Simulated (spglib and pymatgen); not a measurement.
# Cu in P6₃/mmc

```cif
data_Cu2
_chemical_formula_sum 'Cu2'
_space_group_name_H-M_alt 'P63/mmc'
_space_group_IT_number 194
_space_group_name_Hall '-P 6c 2c'
_cell_length_a 2.53410
_cell_length_b 2.53410
_cell_length_c 4.11257
_cell_angle_alpha 90.000
_cell_angle_beta 90.000
_cell_angle_gamma 120.000
loop_
_atom_site_label
_atom_site_type_symbol
_atom_site_symmetry_multiplicity
_atom_site_Wyckoff_symbol
_atom_site_fract_x
_atom_site_fract_y
_atom_site_fract_z
_atom_site_occupancy
Cu1 Cu 2 c 0.33333 0.66667 0.25000 1
```

Q: Decompose the zone-centre vibrations into irreducible representations and say which are IR or Raman active.

A: Point group 6/mmm, 2 atoms in the primitive cell, 6 modes. Γ = B1g + E2g + A2u + E1u. Acoustic: A2u + E1u. IR active: none. Raman active: E2g. Silent: B1g. (Labels as in phonopy's character tables, standard setting.)

The structure is the DFT-relaxed one (GGA, GGA+U or r2SCAN) of Materials Project entry mp-989782. By spglib and pymatgen, symprec 0.01 Å.
